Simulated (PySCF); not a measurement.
Gas-phase reaction: 2 B + NH₂ + 3 HCl ⇌ BCl₃.NH₃ + BH₂

Computed with PySCF and rigid-rotor harmonic-oscillator thermochemistry at 1 bar. † marks an energy on the PBE0/def2-TZVP geometry and frequencies; other levels use their own. MP2 and CCSD(T) freeze the core. Open shells (unrestricted): B (multiplicity 2), NH₂ (multiplicity 2), BH₂ (multiplicity 2); the rest are closed-shell singlets. Spin-orbit splitting is ignored; it lowers the true energy and changes the entropy of B. Adducts (BCl₃.NH₃) have no counterpoise correction, and HF, PBE, BLYP, B3LYP and PBE0 lack dispersion. BCl₃.NH₃: computed as isolated molecules; such fragments, hydroxides, amides, oligomers or adducts are transient or little studied in the gas. MP2 isn't extrapolated to the basis-set limit. CCSD(T) isn't extrapolated to the basis-set limit.

```tsv
level	ΔH°(298 K), kJ
CCSD(T)/def2-SVP†	-1269
HF/def2-TZVP†	___
M06-2X/def2-TZVP†	-1335
MP2/def2-TZVPP†	___
PBE/def2-SVP	-1402
r2SCAN/def2-TZVP†	___
ωB97M-V/def2-TZVP†	-1310
```

Question: What belongs in the gaps?

Answer: 
- HF/def2-TZVP†, ΔH°(298 K), kJ: -1055
- MP2/def2-TZVPP†, ΔH°(298 K), kJ: -1335
- r2SCAN/def2-TZVP†, ΔH°(298 K), kJ: -1332
